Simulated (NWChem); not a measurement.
|  | SMILES | formula | geometry optimised at |
|---|---|---|---|
| A | [NH2][Sn][F] | SnNH2F, singlet | PBE-D3(BJ)/def2-SVP |
| B | [OH][Pb][Br] | PbHOBr, singlet | PBE0/def2-SVP |
| C | F[SiH2][C@H](F)[SiH3] | CH6F2Si2 | PBE0/def2-SVP |
| D | C(/Cl)=C/[SiH3] | C2H5ClSi | PBE0/def2-SVP |

Question: Rank by dipole moment, lowest first, as NWChem gives it at TPSSh/def2-SVP; def2 core potentials past Kr. Flexible species stand in one conformer each, which need not be the lowest.

Answer: D (1.36 D), C (1.92 D), A (2.85 D), B (5.14 D)
